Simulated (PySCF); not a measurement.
Gas-phase reaction: 2 SnF3 + 2 HF → 2 SnHF3 + F2

Computed with PySCF and rigid-rotor harmonic-oscillator thermochemistry at 1 bar. † marks an energy on the PBE0/def2-TZVP geometry and frequencies; other levels use their own. CCSD(T) freezes the core. Open shells (unrestricted): SnF3 (multiplicity 2); the rest are closed-shell singlets. Sn: scalar-relativistic def2 core potential, no spin-orbit coupling. SnF3, SnHF3: computed as isolated molecules; such fragments, hydroxides, amides, oligomers or adducts are transient or little studied in the gas. CCSD(T) isn't extrapolated to the basis-set limit; its ΔH°(298 K) is 316.6 kJ in def2-SVP and 345.3 kJ in def2-TZVPP. The harmonic model lacks anharmonicity and excited electronic states, which grow with temperature; levels with a mode under 35 cm⁻¹ are left out.

ΔH° and ΔS° at 298 K: BLYP/def2-TZVP† 373 kJ, -152 J/K; CCSD(T)/def2-TZVPP† 345 kJ, -152 J/K; M06-2X/def2-TZVP† 382 kJ, -152 J/K; PBE/def2-SVP 319 kJ, -155 J/K.

Problem. With the heat capacities included, give log10 K (1 bar) at 600, 800, 1400, 1600, 2500 K from BLYP/def2-TZVP†, CCSD(T)/def2-TZVPP†, M06-2X/def2-TZVP†, PBE/def2-SVP.

Solution. 
```json
[
 {"T (K)": "600", "BLYP/def2-TZVP†": "-40.4", "CCSD(T)/def2-TZVPP†": "-38.1", "M06-2X/def2-TZVP†": "-41.3", "PBE/def2-SVP": "-35.9"},
 {"T (K)": "800", "BLYP/def2-TZVP†": "-32.3", "CCSD(T)/def2-TZVPP†": "-30.5", "M06-2X/def2-TZVP†": "-33.0", "PBE/def2-SVP": "-28.9"},
 {"T (K)": "1400", "BLYP/def2-TZVP†": "-21.7", "CCSD(T)/def2-TZVPP†": "-20.7", "M06-2X/def2-TZVP†": "-22.1", "PBE/def2-SVP": "-19.8"},
 {"T (K)": "1600", "BLYP/def2-TZVP†": "-19.9", "CCSD(T)/def2-TZVPP†": "-19.0", "M06-2X/def2-TZVP†": "-20.3", "PBE/def2-SVP": "-18.3"},
 {"T (K)": "2500", "BLYP/def2-TZVP†": "-15.3", "CCSD(T)/def2-TZVPP†": "-14.7", "M06-2X/def2-TZVP†": "-15.5", "PBE/def2-SVP": "-14.3"}
]
```
